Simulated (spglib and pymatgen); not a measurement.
A powder of HoBiRh is hexagonal.

Simulated powder pattern, Co Kα, λ = 1.79026 Å (kinematic, ideal powder, no thermal factors, no anomalous dispersion; the 18 strongest lines at most, above 1 %, up to 2θ = 90°):

```tsv
2θ (°)	I/Imax (%)
26.11	3.6
27.26	5.0
38.11	100
41.43	55
42.20	42
48.18	34
50.30	20
53.72	20
58.76	8.1
63.02	6.0
65.38	8.8
65.95	3.8
70.58	20
72.21	6.3
72.75	4.6
75.02	19
78.79	28
83.67	6.3
```

Q: What lattice and cell parameters give these lines?

A: Centring P, a = b = 7.5967 Å, c = 3.9621 Å, α = β = 90.00°, γ = 120.00°. Lines: 26.11° (0001), 27.26° (1 1 -2 0), 38.11° (1 1 -2 1), 41.43° (2 0 -2 1), 42.20° (2 1 -3 0), 48.18° (3 0 -3 0), 50.30° (2 1 -3 1), 53.72° (0002), 58.76° (3 1 -4 0), 63.02° (2 2 -4 1), 65.38° (3 1 -4 1), 65.95° (4 0 -4 0), 70.58° (2 1 -3 2), 72.21° (4 0 -4 1), 72.75° (3 2 -5 0), 75.02° (3 0 -3 2), 78.79° (3 2 -5 1), 83.67° (3 1 -4 2). The structure behind the pattern has space group P-62m (No. 189); the lines alone need not fix it.

Structure: Materials Project mp-1205953, relaxed with DFT. Worked out with spglib and pymatgen to 0.01 Å.
